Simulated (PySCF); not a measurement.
Gas-phase reaction: 2 HSiNH2 + 2 H ⇌ SiH2(NH2)2 + SiH2

Computed with PySCF (xtb for GFN2) and rigid-rotor harmonic-oscillator thermochemistry at 1 bar. † marks an energy on the PBE0/def2-TZVP geometry and frequencies; other levels use their own. MP2 and CCSD(T) freeze the core. Open shells (unrestricted): H (multiplicity 2); the rest are closed-shell singlets. GFN2 has no spin-polarisation term. No R ln 2 is added for the mirror-image form of SiH2(NH2)2. HSiNH2, SiH2(NH2)2: computed as isolated molecules; such fragments, hydroxides, amides, oligomers or adducts are transient or little studied in the gas. MP2 isn't extrapolated to the basis-set limit; its ΔH°(298 K) is -483.7 kJ in def2-SVP and -519.8 kJ in def2-TZVPP. CCSD(T) isn't extrapolated to the basis-set limit; its ΔH°(298 K) is -495.6 kJ in def2-SVP and -533.1 kJ in def2-TZVPP. The harmonic model lacks anharmonicity and excited electronic states, which grow with temperature; levels with a mode under 35 cm⁻¹ are left out. Internal rotation in HSiNH2, SiH2(NH2)2 is treated as a harmonic vibration of one conformer, which makes the entropy rough.

```json
[
 {"level": "CCSD(T)/def2-TZVPP†", "ΔE electronic, kJ": "-562", "ΔH°(298 K), kJ": "-533", "ΔS°(298 K), J/K": "-223", "ΔG°(2500 K), kJ": "47"},
 {"level": "GFN2-xTB", "ΔE electronic, kJ": "-739", "ΔH°(298 K), kJ": "-706", "ΔS°(298 K), J/K": "-233", "ΔG°(2500 K), kJ": "-89"},
 {"level": "M06-2X/def2-TZVP†", "ΔE electronic, kJ": "-557", "ΔH°(298 K), kJ": "-528", "ΔS°(298 K), J/K": "-223", "ΔG°(2500 K), kJ": "52"},
 {"level": "MP2/def2-SVP†", "ΔE electronic, kJ": "-512", "ΔH°(298 K), kJ": "-484", "ΔS°(298 K), J/K": "-223", "ΔG°(2500 K), kJ": "96"},
 {"level": "r2SCAN/def2-TZVP†", "ΔE electronic, kJ": "-560", "ΔH°(298 K), kJ": "-532", "ΔS°(298 K), J/K": "-223", "ΔG°(2500 K), kJ": "48"},
 {"level": "ωB97X-V/def2-TZVP†", "ΔE electronic, kJ": "-570", "ΔH°(298 K), kJ": "-541", "ΔS°(298 K), J/K": "-223", "ΔG°(2500 K), kJ": "39"}
]
```
ΔH° is lowest at GFN2-xTB and highest at MP2/def2-SVP†. No reference value is set beside these.
